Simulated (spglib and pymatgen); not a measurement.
Space group Pnma (No. 62); a = 7.822 Å, b = 3.945 Å, c = 10.675 Å, α = β = γ = 90.00°

```tsv
atom	site	symmetry	x	y	z
Li	4c	.m.	0.0091	0.7500	0.1100
Nd	4c	.m.	0.1398	0.2500	0.3649
Ge	4c	.m.	0.2224	0.2500	0.0681
Ge	4c	.m.	0.1562	0.2500	0.6831
```

In the conventional cell, repeated periodically, the Li atom at (0.0091, 0.7500, 0.1100) of the first cell is replaced by Sc; no atom relaxes.

### Question
Which space group has the crystal after this change?

### Answer
Monoclinic, point group m (order 2, from 8), Pearson symbol mP16. Geometry alone; nothing is said of energy. Sites in one of the equivalent settings:

Space group Pm (No. 6); a = 7.8223 Å, b = 3.9454 Å, c = 10.6752 Å, α = 90.00°, β = 90.00°, γ = 90.00°

```
atom  site  symmetry       x       y       z
----  ----  --------  ------  ------  ------
Li      1a         m  0.9910  0.0000  0.8900
Sc      1b         m  0.0091  0.5000  0.1100
Li      1b         m  0.5091  0.5000  0.3900
Li      1a         m  0.4909  0.0000  0.6100
Nd      1a         m  0.6398  0.0000  0.1351
Nd      1b         m  0.3602  0.5000  0.8649
Nd      1b         m  0.8602  0.5000  0.6351
Nd      1a         m  0.1398  0.0000  0.3649
Ge      1a         m  0.7224  0.0000  0.4319
Ge      1b         m  0.2776  0.5000  0.5681
Ge      1b         m  0.7776  0.5000  0.9319
Ge      1a         m  0.2224  0.0000  0.0681
Ge      1a         m  0.6562  0.0000  0.8169
Ge      1b         m  0.3438  0.5000  0.1831
Ge      1b         m  0.8438  0.5000  0.3169
Ge      1a         m  0.1562  0.0000  0.6831
```

The structure is the DFT-relaxed one (GGA, GGA+U or r2SCAN) of Materials Project entry mp-1188849. Analysis: spglib and pymatgen, 0.01 Å.
